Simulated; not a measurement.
# Stack of 2H-WOS under WGe2N4, shifted by a third of the diagonal in a perpendicular field, part 3 of 3

What dipole does a perpendicular field induce in the stack of 2H-WOS under WGe2N4, shifted by a third of the diagonal, and does the gap follow? A positive field points along +c.

Plane-wave DFT, LDA, built-in PAW.

So far, gap along the path (eV): step 3 (single point, field 0) 0.671; step 5 (field -0.05 V/Å) 0.779; step 6 (field 0.1 V/Å) 0.466; step 7 (field 0.2 V/Å) 0.312; step 8 (field 0.3 V/Å) 0.217.

## (9) Response, atoms held

This step: plane-wave DFT, LDA, built-in PAW; response to a field along the normal, atoms held.

The dipoles give the slope, and the difference of two potentials shows where the field is screened.

This step gave:

```
equivalent conductor thickness p/(ε₀AE) : 12.66 Å
distance between the outer atoms        : 13.33 Å
```

Table of dipole of the cell by applied field:

```csv
applied field (V/Å),dipole of the cell (e·Å)
-0.050,-0.0930
0.000,-0.0666
0.050,-0.0400
0.100,-0.0131
0.200,0.0426
0.300,0.101
```

Local field over the applied field, running mean. From the potentials at -0.05 and 0.05 V/Å; running mean over 2.5 Å. The local field over applied field by z:

z (Å), local field over applied field and a bar:
```
      4.5      0.999 ##############################
      5.0      0.997 ##############################
      5.5      0.990 ##############################
      6.0      0.969 #############################
      6.5      0.917 ###########################
      7.0      0.810 ########################
      7.5      0.653 ###################
      8.0      0.477 #############
      8.5      0.299 ########
      9.0      0.161 ###
      9.5      0.085 #
     10.0      0.056 
     10.5      0.070 
     11.0      0.130 ##
     11.5      0.232 ######
     12.0      0.365 ##########
     12.5      0.498 ##############
     13.0      0.577 #################
     13.5      0.571 ################
     14.0      0.488 ##############
     14.5      0.355 #########
     15.0      0.245 ######
     15.5      0.175 ####
     16.0      0.147 ###
     16.5      0.136 ###
     17.0      0.132 ##
     17.5      0.110 ##
     18.0      0.085 #
     18.5      0.069 
     19.0      0.075 #
     19.5      0.096 #
     20.0      0.125 ##
     20.5      0.139 ###
     21.0      0.147 ###
     21.5      0.162 ###
     22.0      0.211 #####
     22.5      0.307 ########
     23.0      0.458 #############
     23.5      0.631 ##################
     24.0      0.788 #######################
     24.5      0.907 ###########################
     25.0      0.966 #############################
     25.5      0.989 ##############################
     26.0      0.997 ##############################
     26.5      0.999 ##############################
     27.0      1.000 ##############################
```

The induced electron density oscillates, so the rows of the table below give means over windows of 0.5 Å about each position, cut where the curve ends. Its maxima inside the range that stand out by 2 % of the span (Å: e/Å³ per V/Å): 7.98: 0.00362, 9.14: 0.00129, 10.59: 4.8e-4, 11.89: -0.00149, 14.21: 0.00336, 15.23: 0.00165, 16.53: 0.00102, 17.55: 0.00156, 19.29: 4.0e-4, 20.16: 3.6e-4, 21.47: 0.00203, 22.48: -6.5e-4. Its minima: 8.85: 9.0e-4, 9.86: -0.00105, 11.60: -0.00198, 12.33: -0.00334, 14.79: 6.4e-4, 15.81: -0.00196, 17.11: -3.6e-4, 17.98: -3.7e-4, 19.87: -0.00155, 20.74: -0.00110, 22.19: -0.00174, 23.06: -0.00368.

Electrons, planar mean, per unit field. Table of induced electron density by z; means over each step:

```csv
z (Å),induced electron density (e/Å³ per V/Å)
4.5,4.5e-6
5.0,1.5e-5
5.5,4.6e-5
6.0,1.4e-4
6.5,4.3e-4
7.0,0.00113
7.5,0.00248
8.0,0.00343
8.5,0.00192
9.0,0.00110
9.5,2.2e-4
10.0,-8.0e-4
10.5,2.5e-4
11.0,-2.0e-4
11.5,-0.00165
12.0,-0.00212
12.5,-0.00291
13.0,-9.3e-4
13.5,0.00115
14.0,0.00292
14.5,0.00226
15.0,0.00116
15.5,-2.1e-4
16.0,-0.00123
16.5,7.5e-4
17.0,1.6e-4
17.5,9.9e-4
18.0,-1.8e-4
18.5,-9.0e-5
19.0,2.1e-4
19.5,-3.2e-4
20.0,-6.1e-4
20.5,-6.2e-4
21.0,-1.4e-4
21.5,0.00157
22.0,-9.7e-4
22.5,-0.00122
23.0,-0.00328
23.5,-0.00282
24.0,-0.00133
24.5,-4.8e-4
25.0,-1.5e-4
25.5,-4.4e-5
26.0,-1.3e-5
26.5,-3.4e-6
27.0,-1.1e-6
```

The smaller of the gaps on the path and on the k-mesh, counted as 0 under 0.03 eV. The gap by applied field:

```csv
applied field (V/Å),gap (eV)
-0.050,0.779
0.000,0.671
0.050,0.565
0.100,0.466
0.200,0.312
0.300,0.217
```

By hand: between -0.05 and 0.05 V/Å the dipole changes by 0.05296 e·Å, a slope of 0.5296 e·Å²/V. A perfect conductor of thickness t has p = ε₀AEt, so t = 180.95 × 0.5296 / 7.603 = 12.60 Å (e/ε₀ = 180.95 V·Å, A in Å²).

The induced dipole is that of a conductor 12.66 Å thick.

## (10) Varying the input

This step: plane-wave DFT, LDA, built-in PAW.

An input spoilt on purpose, to show how the run answers: it repeats the earlier run at 0.05 V/Å with efield.ramp_width from 0.06 to 0.9, and scf.max_iter set to 50.

input.yaml

```yaml
crystal:
  lattice:
    - [2.9629942324, 0.0, 0.0]
    - [-1.4814971162, 2.5660282766, 0.0]
    - [0.0, 0.0, 31.328702023]
  atoms:
    - { symbol: S, position: [0.3333333333, 0.6666666667, 0.2872765043] }
    - { symbol: W, position: [0.0, 0.0, 0.3390165982] }
    - { symbol: O, position: [0.3333333333, 0.6666666667, 0.3754529742] }
    - { symbol: "N", position: [0.3333333333, 0.6666666667, 0.4779778025] }
    - { symbol: Ge, position: [0.6666666667, 0.3333333333, 0.4974587393] }
    - { symbol: "N", position: [0.6666666667, 0.3333333333, 0.5567034251] }
    - { symbol: W, position: [0.3333333333, 0.6666666667, 0.5953497313] }
    - { symbol: "N", position: [0.6666666667, 0.3333333333, 0.6339965348] }
    - { symbol: Ge, position: [0.6666666667, 0.3333333333, 0.6932367616] }
    - { symbol: "N", position: [0.3333333333, 0.6666666667, 0.7127234957] }
kpoints:
  mp_grid: { grid: [18, 18, 1] }
  band_path:
    path: [[0, 0, 0], [0.5, 0, 0], [0.33333333, 0.33333333, 0], [0, 0, 0]]
    npoints: 16
hamiltonian:
  xc: lda
scf:
  occupations: { method: fermi_dirac, width: 0.05 }
  convergence: { dr2_threshold: 1.0e-10 }
  max_iter: 50
efield:
  axis: 3
  dipole_correction: true
  ramp_position: 0.97
  ramp_width: 0.9
  amplitude: 0.05
output:
  write_potential: true
  write_density: true
  volumetric_format: npy
```

On the command line:

```console
$ dft run input.yaml --threads 4 --pin off --max-ram 6144MiB --backend cpu --events-out ev --progress --plain --runs-dir out
```

Numbers of over 12 decimals in the logs are rounded to 6 here.

Output:

```text
Engine: dft, aarch64-unknown-linux-gnu
Pseudopotentials: kind: paw
Pseudopotential: S, paw, valence charge 6, recommended cutoff 420 eV (normal), S.paw
Pseudopotential: W, paw, valence charge 14, recommended cutoff 420 eV (normal), W.paw
Pseudopotential: O, paw, valence charge 6, recommended cutoff 420 eV (normal), O.paw
Pseudopotential: N, paw, valence charge 5, recommended cutoff 420 eV (normal), N.paw
Pseudopotential: Ge, paw, valence charge 14, recommended cutoff 420 eV (normal), Ge.paw
Functional definition: SPW92
  exchange = slater_x
  correlation = pw_c
Crystal: 10 atoms, lattice volume = 238.196 Å³
Basis set: ecut = 420 eV, 4557 PW (Γ)
Bands: 54, of which v1, the nominal top of the filled ones, is band 44 counted from 1 (43 counted from 0)
Symmetry: 6 space group operations
Space group: P3m1 (ITA 156), of the structure as read, at distance tolerance 6.2e-5 Å
k-points: 37 of 324 (time reversal used)
Non-local potential: S, projectors of the file, l = 0: 2, l = 1: 2, l = 2: 2
Non-local potential: W, projectors of the file, l = 0: 3, l = 1: 2, l = 2: 2, l = 3: 1
Non-local potential: O, projectors of the file, l = 0: 2, l = 1: 2, l = 2: 1
Non-local potential: N, projectors of the file, l = 0: 2, l = 1: 2, l = 2: 1
Non-local potential: Ge, projectors of the file, l = 0: 2, l = 1: 2, l = 2: 3, l = 3: 1
PAW form: soft (Blöchl's): semilocal exchange-correlation on the pseudo side does not see the compensation charge
PAW frozen core: S, regenerated for the run's functional, and the local potential with it (the file was generated under x = pbe(κ = 0.804, μ = 0.219515), c = pbe(β = 0.066725))
PAW frozen core: W, regenerated for the run's functional, and the local potential with it (the file was generated under x = pbe(κ = 0.804, μ = 0.219515), c = pbe(β = 0.066725))
PAW frozen core: O, regenerated for the run's functional, and the local potential with it (the file was generated under x = pbe(κ = 0.804, μ = 0.219515), c = pbe(β = 0.066725))
PAW frozen core: N, regenerated for the run's functional, and the local potential with it (the file was generated under x = pbe(κ = 0.804, μ = 0.219515), c = pbe(β = 0.066725))
PAW frozen core: Ge, regenerated for the run's functional, and the local potential with it (the file was generated under x = pbe(κ = 0.804, μ = 0.219515), c = pbe(β = 0.066725))
PAW one-centre angular grid: S, 110 points (default); XC on 64 Gauss nodes
PAW one-centre angular grid: W, 590 points (default); XC on 64 Gauss nodes
PAW one-centre angular grid: O, 110 points (default); XC on 64 Gauss nodes
PAW one-centre angular grid: N, 110 points (default); XC on 64 Gauss nodes
PAW one-centre angular grid: Ge, 590 points (default); XC on 64 Gauss nodes
Initial density: superposition of atomic densities (neutral atoms: chi_scale 0, normalization atom, screened), built separately for each of the 2 bonded fragments (scf.initial_density.interfragment_charge_transfer: auto; true builds it for the cell as a whole; a typed value also counts as a typed key of the start: scf.initial_density.chi_scale says what that changes, if anything)
Initial wavefunctions: pseudopotential atomic-orbital guess
Functional: x = slater, c = lda
Error: efield: ion 0 (S) at fractional coordinate 0.2873 along the field axis lies inside the sawtooth ramp with 2 of the planes that the density is read on at each end, [0.9607, 0.8793] — the ramp must sit in vacuum (an ion there feels the fictitious reversed slope); set or move the ramp (efield.ramp_position / ramp_width) or move the geometry
```

Run time: 0.43 s. Hardware: 4 threads of Arm Neoverse V1, shared host; peak memory 0.42 GiB.

The run ended with an error.

The program's message: “Error: efield: ion 0 (S) at fractional coordinate 0.2873 along the field axis lies inside the sawtooth ramp with 2 of the planes that the density is read on at each end, [0.9607, 0.8793] — the ramp mu …”

The fault put into the input: a ramp so wide that it reaches the atoms.

## (11) The same run with other settings

This step: plane-wave DFT, LDA, built-in PAW, but for the change named below.

An input spoilt on purpose, to show how the run answers: it repeats the earlier run at 0.05 V/Å with hamiltonian.hubbard to sites: [species: W, l: f, u_eff: 4.0], and scf.max_iter set to 50.

Edit input.yaml of step 10 so:

```diff
@@ -23,2 +23,3 @@
   xc: lda
+  hubbard: { sites: [{ species: W, l: f, u_eff: 4.0 }] }
 scf:
@@ -31,3 +32,3 @@
   ramp_position: 0.97
-  ramp_width: 0.9
+  ramp_width: 0.06
   amplitude: 0.05
```

Output:

```text
Error: inconsistent input (hamiltonian.hubbard.sites[].l, hamiltonian.hubbard.sites[].shell): hamiltonian.hubbard: the W pseudopotential carries no l=3 pseudo-atomic shell — pick an l its table provides
```

Wall time 0.19 s (4 threads); peak memory 0.1 GiB.

The run ended with an error.

The program's message: “Error: inconsistent input (hamiltonian.hubbard.sites[].l, hamiltonian.hubbard.sites[].shell): hamiltonian.hubbard: the W pseudopotential carries no l=3 pseudo-atomic shell — pick an l its table provid …”

The fault put into the input: a U on a shell that isn't there.

## (12) What came out

```
gap without field                          : 0.671 eV
ionisation energy, upper face              : 5.68 eV
electron affinity, upper face              : 5.01 eV
step between the vacuum levels             : 1.58 eV
equivalent conductor thickness, atoms held : 12.7 Å
```

**Reading.** The induced dipole equals that of a perfect conductor 12.66 Å thick, while the outer atoms lie 13.33 Å apart; an out-of-plane ε follows only once a thickness t is chosen, by 1 − 1/ε = 12.66 Å / t. The two faces differ: the vacuum level above lies 1.58 eV higher than the one below. The gap goes from 0.67 eV to 0.22 eV at 0.3 V/Å. With the field reversed the gap is 0.78 eV at -0.05 V/Å. Semilocal functionals give gaps that are too small, and excitons are not included. Spin-orbit coupling is left out, which matters for the bands of elements this heavy. The outer anions sit over the metal atoms, one of several polytypes of such layers and not the lowest for every compound.

[Logs are printed without paths, hosts, clocks, repeated set-up lines and the standing remarks that a program may print on its own settings, such as how far it seeks lower states.]

[Hosts, paths, dates, database ids (printed as entryN), source tags and the programs' standing remarks are cut or masked in the printed files.]

[Maps of the electrostatic potential energy from the program leave out the sawtooth potential of an applied field or a dipole correction, so their vacuum need not be flat; planar profiles and work functions include it.]
